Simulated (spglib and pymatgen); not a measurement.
NaYGeO$_{4}$ structure problem

Space group Pnma (No. 62); a = 11.5320 Å, b = 6.5265 Å, c = 5.3350 Å, α = β = γ = 90.00°

```tsv
atom	site	symmetry	x	y	z
Na	4a	-1	0.0000	0.0000	0.0000
Y	4c	.m.	0.2223	0.7500	0.4961
Ge	4c	.m.	0.0973	0.2500	0.5543
O	8d	1	0.1739	0.0428	0.7077
O	4c	.m.	0.0453	0.7500	0.3258
O	4c	.m.	0.1105	0.2500	0.2280
```

Primitive lattice vectors (Å):
```
11.5320   0.0000   0.0000
 0.0000   6.5265   0.0000
 0.0000   0.0000   5.3350
```

**Question.** Compute the reciprocal basis b1, b2, b3 (a_i·b_j = 2π δ_ij).

**Answer.** rows in 1/Å:
```
0.5448  0.0000  0.0000
0.0000  0.9627  0.0000
0.0000  0.0000  1.1777
```

Zone volume 0.6178 Å⁻³.

**Question.** Reduce the Γ-centred 4×7×8 Monkhorst–Pack mesh by symmetry and time reversal: how many points are left?

**Answer.** 60 of 224.

The structure is the DFT-relaxed one (GGA, GGA+U or r2SCAN) of Materials Project entry mp-17394. (spglib and pymatgen; tolerance 0.01 Å.)
